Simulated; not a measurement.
Output of a run (abridged):

```
WARN dft: RAYON_NUM_THREADS=1 ignored (pool sized by the plan → 1); use --threads N
Pseudopotentials: kind: paw
Pseudopotential: Ag, paw, valence charge 19
Pseudopotential: Pd, paw, valence charge 18
Crystal: 6 atoms, lattice volume = 226.547 Å³
Basis set: ecut = 420.4159175005146 eV, 4443 PW (Γ), exchange–correlation on 48×48×270 points (8 copies of the dense FFT grid, shifted against one another)
Bands: 67, of which v1, the nominal top of the filled ones, is band 56 counted from 1 (55 counted from 0)
Symmetry: 8 space group operations
Space group: P4mm (ITA 99), of the structure as read, at distance tolerance 6.1e-5 Å
k-points: 28 of 169
Initial density: superposition of atomic densities (neutral atoms: chi_scale 0, normalization atom), corrected by the library's trained network
Initial wavefunctions: pseudopotential atomic-orbital guess
Eigensolver: davidson
Functional: x = pbe(κ = 0.804, μ = 0.2195149727645171), c = pbe(β = 0.06672455060314922)
SCF iter   1: F=—  HF=-43688.033468 eV  |F-HF|=—  |Δ(HF+E_count)|=         —  Δρ=6.07e-3  dr2=5.86e-1  ethr=1.77e-3  p=0.007 e·Å  D=5.95e-3 V/Å  ΔV_dip=-0.12 eV  dr2_dipole=3.62e-1  V_vac-E_F(+/−)=4.64/4.76 eV  ⟨swp⟩=6.4  Hψ=7158  notcnv=0
all-band conjugate gradients solve this SCF's bands
efield: sawtooth ramp at fractional position 0.9500 (placed from the atoms, in the widest stretch of the axis that holds none …
preconditioner: auto → LDOS
SCF iter   2: F=—  HF=-43688.027150 eV  |F-HF|=—  |Δ(HF+E_count)|=   6.32e-3  S|Δr|=    0.00e0  Δρ=3.99e-3  dr2=4.80e-2  ethr=5.28e-4  p=-0.026 e·Å  D=-2.07e-2 V/Å  ΔV_dip=0.42 eV  dr2_dipole=1.38e-4  V_vac-E_F(+/−)=4.81/4.39 eV  ⟨swp⟩=1.5  Hψ=2207  [...]
SCF iter   3: F=—  HF=-43688.020846 eV  |F-HF|=—  |Δ(HF+E_count)|=   6.30e-3  S|Δr|=    0.00e0  Δρ=1.15e-3  dr2=8.57e-3  ethr=4.33e-5  p=-0.017 e·Å  D=-1.33e-2 V/Å  ΔV_dip=0.27 eV  dr2_dipole=1.74e-3  V_vac-E_F(+/−)=4.77/4.50 eV  ⟨swp⟩=2.0  Hψ=2557  [...]
SCF iter   4: F=—  HF=-43688.020431 eV  |F-HF|=—  |Δ(HF+E_count)|=   4.16e-4  S|Δr|=    0.00e0  Δρ=4.13e-4  dr2=1.34e-3  ethr=7.72e-6  p=-0.019 e·Å  D=-1.51e-2 V/Å  ΔV_dip=0.30 eV  dr2_dipole=1.37e-5  V_vac-E_F(+/−)=4.78/4.48 eV  ⟨swp⟩=2.1  Hψ=2130  [...]
SCF iter   5: F=—  HF=-43688.020451 eV  |F-HF|=—  |Δ(HF+E_count)|=   2.08e-5  S|Δr|=    0.00e0  Δρ=2.04e-4  dr2=2.39e-4  ethr=1.21e-6  p=-0.019 e·Å  D=-1.48e-2 V/Å  ΔV_dip=0.30 eV  dr2_dipole=3.01e-6  V_vac-E_F(+/−)=4.78/4.48 eV  ⟨swp⟩=1.2  Hψ=1760  [...]
SCF iter   6: F=—  HF=-43688.020440 eV  |F-HF|=—  |Δ(HF+E_count)|=   1.15e-5  S|Δr|=    0.00e0  Δρ=7.71e-5  dr2=5.52e-5  ethr=2.16e-7  p=-0.019 e·Å  D=-1.48e-2 V/Å  ΔV_dip=0.30 eV  dr2_dipole=2.48e-6  V_vac-E_F(+/−)=4.78/4.48 eV  ⟨swp⟩=1.3  Hψ=1987  [...]
SCF iter   7: F=—  HF=-43688.020591 eV  |F-HF|=—  |Δ(HF+E_count)|=   1.51e-4  S|Δr|=    0.00e0  Δρ=2.73e-5  dr2=4.54e-6  ethr=4.97e-8  p=-0.018 e·Å  D=-1.47e-2 V/Å  ΔV_dip=0.30 eV  dr2_dipole=2.30e-7  V_vac-E_F(+/−)=4.78/4.49 eV  ⟨swp⟩=1.3  Hψ=1881  [...]
SCF iter   8: F=—  HF=-43688.020592 eV  |F-HF|=—  |Δ(HF+E_count)|=   1.07e-6  S|Δr|=    0.00e0  Δρ=5.72e-6  dr2=1.30e-7  ethr=4.09e-9  p=-0.018 e·Å  D=-1.47e-2 V/Å  ΔV_dip=0.30 eV  dr2_dipole=3.72e-9  V_vac-E_F(+/−)=4.78/4.49 eV  ⟨swp⟩=1.8  Hψ=2100  [...]
SCF iter   9: F=-43688.020592 eV  HF=-43688.020592 eV  |F-HF|=1.71e-8  |Δ(HF+E_count)|=   7.23e-8  S|Δr|=    0.00e0  Δρ=2.25e-6  dr2=1.81e-8  ethr=9.01e-11  p=-0.018 e·Å  D=-1.47e-2 V/Å  ΔV_dip=0.30 eV  dr2_dipole=1.89e-10  V_vac-E_F(+/−)=4.78/4.49 [...]
WARN: efield: at this solve's end the planar-averaged density reaches 3.24e-5 e/Å³ inside the ramp window [0.9004, 0.0996] (bound 1e-5 e/Å³) …
SCF 1 converged in 9 iterations: F = -43688.020592 eV  dr2 = 1.81e-8
SCF converged after 9 iterations
Stability not checked (fill_not_monotonic)
Free energy (F): -43688.020592 eV
Harris-Foulkes:  -43688.020592 eV  (|F-HF|=1.71e-8)
Internal energy: -43688.251481 eV  (E = F + TS)
E sigma→0 (E₀):  -43688.097555 eV
Entropy (-TS):   0.230889 eV (38.481 meV/atom)
Fermi energy:    4.755854 eV
Dipole field:    D = -0.014760 V/Å  (p = -0.018479 e·Å, saw-weighted, corrected)
Work function:   Φ+ = 4.7836 eV   Φ− = 4.4858 eV
Levels:          The Fermi level and band energies are counted from a zero that moves with the ramp; work functions are not
Vacuum region:   at the solve's end the planar-averaged density reaches 3.24e-5 e/Å³ inside the ramp window [0.9004, 0.0996] (bound 1e-5 e/Å³)
--- Per-component energies (eV) ---
  E_band       = -2502.387933
  E_kinetic    = 3117.992662
  E_local      = -102832.367332  (includes V_loc(G=0)·N_el)
  E_nonlocal   = 899.548486
  E_hartree    = 49935.831876
  E_xc         = -1051.769441
  E_vxc        = -1327.055374  (∫ρ·V_xc dr)
  E_paw        = -22962.791616  (= ΣΔE_a)
  E_vpaw       = -2232.133657  (= ΣTr[D̂ρ^β])
  E_aug_tail   = 0.001579  (compensation charges beyond the density's cutoff)
  E_efield     = 0.000136  (sawtooth field / dipole correction)
  E_vefield    = -0.035953  (∫n·V_field dr)
  E_ewald      = 29205.302169
  E_smearing   = 0.230889  (= −TS)
  E_closure    = -0.000000  (closes the sum)
  Σ components = -43688.020592   (vs F -43688.020592, Δ=0.00e0)
--- Forces (eV/Å), atoms counted from 1 ---
  atom   1  Ag     0.00000000     0.00000000     0.60932557
  atom   2  Ag    -0.00000000     0.00000000    -0.05634599
  atom   3  Ag     0.00000000     0.00000000     0.02666869
  atom   4  Pd    -0.00000000     0.00000000     0.07163871
  atom   5  Pd     0.00000000     0.00000000     0.13606330
  atom   6  Pd     0.00000000     0.00000000    -0.78734505
  max |Σ_I F_I| component: 5.22e-6 eV/Å
--- Band table (eV; the first three rows and the last of 28) ---
  k-point 0: bands = ["-86.0143", "-85.9697", "-85.8681", "-78.2023", "-78.1831", "-77.7985", "-49.4879", "-49.4870", "-49.4870", "-49.4537", "-49.4353", "-49.4353", "-49.3605", "-49.3605", "-49.3569", "-43.9613", "-43.9377", "-43.9377", "-43.9332", [...]
  k-point 1: bands = ["-86.0143", "-85.9696", "-85.8681", "-78.2022", "-78.1830", "-77.7984", "-49.4878", "-49.4878", "-49.4870", "-49.4537", "-49.4361", "-49.4353", "-49.3612", "-49.3604", "-49.3568", "-43.9611", "-43.9390", "-43.9376", "-43.9331", [...]
  k-point 2: bands = ["-86.0142", "-85.9695", "-85.8680", "-78.2021", "-78.1828", "-77.7983", "-49.4899", "-49.4877", "-49.4868", "-49.4536", "-49.4382", "-49.4351", "-49.3633", "-49.3602", "-49.3567", "-43.9607", "-43.9425", "-43.9374", "-43.9328", [...]
  k-point 27: bands = ["-86.0132", "-85.9686", "-85.8670", "-78.2004", "-78.1811", "-77.7966", "-49.4993", "-49.4993", "-49.4857", "-49.4516", "-49.4475", "-49.4475", "-49.3726", "-49.3726", "-49.3548", "-43.9579", "-43.9574", "-43.9573", [...]
```

The structure:

```xyz
6
Lattice="3.3505 0.0000 0.0000 0.0000 3.3505 0.0000 0.0000 0.0000 20.1808" Properties=species:S:1:pos:R:3 pbc="T T T"
Ag     1.6752     1.6752     6.0000
Ag     1.6752     1.6752     9.2723
Ag     1.6752     1.6752    12.5446
Pd     0.0000     0.0000     7.6362
Pd     0.0000     0.0000    10.9085
Pd     0.0000     0.0000    14.1808
```

Write an input that gives this output.

Other spellings and defaults could give the same log, and not every line can be read from it. The input that was run (DFT, PBE, plane waves, default PAW files):

Input for the program:
```yaml
# AgPd
crystal:
  lattice:
    - [3.350500, 0.000000, 0.000000]
    - [0.000000, 3.350500, 0.000000]
    - [0.000000, 0.000000, 20.180800]
  atoms:
    - { symbol: Ag, position: [0.500000, 0.500000, 0.297312] }
    - { symbol: Ag, position: [0.500000, 0.500000, 0.459461] }
    - { symbol: Ag, position: [0.500000, 0.500000, 0.621611] }
    - { symbol: Pd, position: [0.000000, 0.000000, 0.378389] }
    - { symbol: Pd, position: [0.000000, 0.000000, 0.540539] }
    - { symbol: Pd, position: [0.000000, 0.000000, 0.702688] }
basis:
  ecutwfc: 30.9 Ry
kpoints:
  mp_grid:
    grid: [13, 13, 1]
hamiltonian:
  xc: pbe
  pseudopotentials:
    kind: paw
efield:
  axis: 3
  dipole_correction: true
scf:
  occupations:
    method: cold
    width: 0.02 Ry
output:
  forces: true
  eigenvalues: true
```

The starting cell was generated: these elements placed on a structure prototype, without a prior relaxation; it need not be a known phase or ordering of this composition. The slab is cut from that crystal, and its faces are unrelaxed. Its lattice was rescaled in the plane by a random factor within 2.5 % of one. Spin polarisation is off.

The program is an electronic-structure code.
